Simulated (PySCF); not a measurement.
Gas-phase reaction: 2 GaF + 2 GaI3 + Ga2O → 6 GaI + F2O

Energies from PySCF, thermal terms from the rigid-rotor harmonic-oscillator model, ideal gas at 1 bar. † marks an energy on the PBE0/def2-TZVP geometry and frequencies. MP2 and CCSD(T) freeze the core. All species are closed-shell singlets. B3LYP is the form with VWN-RPA correlation. I: scalar-relativistic def2 core potential, no spin-orbit coupling. Ga: all electrons, no relativistic terms. MP2 isn't extrapolated to the basis-set limit; its ΔH°(298 K) is 1217.6 kJ in def2-SVP and 1238.8 kJ in def2-TZVPP. CCSD(T) isn't extrapolated to the basis-set limit; its ΔH°(298 K) is 1113.5 kJ in def2-SVP and 1139.1 kJ in def2-TZVPP. The harmonic model lacks anharmonicity and excited electronic states, which grow with temperature; levels with a mode under 35 cm⁻¹ are left out. Soft modes under 120 cm⁻¹ make the harmonic entropy rough for GaI3, Ga2O.

ΔH° and ΔS° at 298 K: B3LYP/def2-TZVP† 996 kJ, 291 J/K; CCSD(T)/def2-TZVPP† 1139 kJ, 291 J/K; HF/def2-TZVP† 1107 kJ, 291 J/K; MP2/def2-TZVPP† 1239 kJ, 291 J/K.

Problem. With the heat capacities included, give log10 K (1 bar) at 800, 1000, 1200, 1600, 2000 K from B3LYP/def2-TZVP†, CCSD(T)/def2-TZVPP†, HF/def2-TZVP†, MP2/def2-TZVPP†.

Solution. 
```json
[
 {"T (K)": "800", "B3LYP/def2-TZVP†": "-50.2", "CCSD(T)/def2-TZVPP†": "-59.6", "HF/def2-TZVP†": "-57.5", "MP2/def2-TZVPP†": "-66.1"},
 {"T (K)": "1000", "B3LYP/def2-TZVP†": "-37.4", "CCSD(T)/def2-TZVPP†": "-44.9", "HF/def2-TZVP†": "-43.2", "MP2/def2-TZVPP†": "-50.1"},
 {"T (K)": "1200", "B3LYP/def2-TZVP†": "-28.9", "CCSD(T)/def2-TZVPP†": "-35.1", "HF/def2-TZVP†": "-33.7", "MP2/def2-TZVPP†": "-39.4"},
 {"T (K)": "1600", "B3LYP/def2-TZVP†": "-18.3", "CCSD(T)/def2-TZVPP†": "-23.0", "HF/def2-TZVP†": "-21.9", "MP2/def2-TZVPP†": "-26.2"},
 {"T (K)": "2000", "B3LYP/def2-TZVP†": "-12.0", "CCSD(T)/def2-TZVPP†": "-15.7", "HF/def2-TZVP†": "-14.9", "MP2/def2-TZVPP†": "-18.3"}
]
```
